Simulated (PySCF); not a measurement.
Gas-phase reaction: SnH3Cl + SnHCl = 2 SnH2 + Cl2

Energies from PySCF, thermal terms from the rigid-rotor harmonic-oscillator model, ideal gas at 1 bar. † marks an energy on the PBE0/def2-TZVP geometry and frequencies; other levels use their own. All species are closed-shell singlets. Sn: scalar-relativistic def2 core potential, no spin-orbit coupling. SnH3Cl, SnHCl, SnH2: computed as isolated molecules; such fragments, hydroxides, amides, oligomers or adducts are transient or little studied in the gas.

ωB97M-V/def2-TZVP† gives ΔH°(298 K) = 467 kJ.

**Question.** What do PBE0/def2-SVP†, PBE0/def2-QZVP†, PBE0/def2-TZVP give?

**Answer.** PBE0/def2-SVP†: 479 kJ; PBE0/def2-QZVP†: 467 kJ; PBE0/def2-TZVP: 467 kJ. For scale, ΔH°(298 K) is 467 kJ at this level, 479 kJ at ωB97X-V/def2-TZVP†, and runs from 282 to 497 kJ over the 18 levels computed.
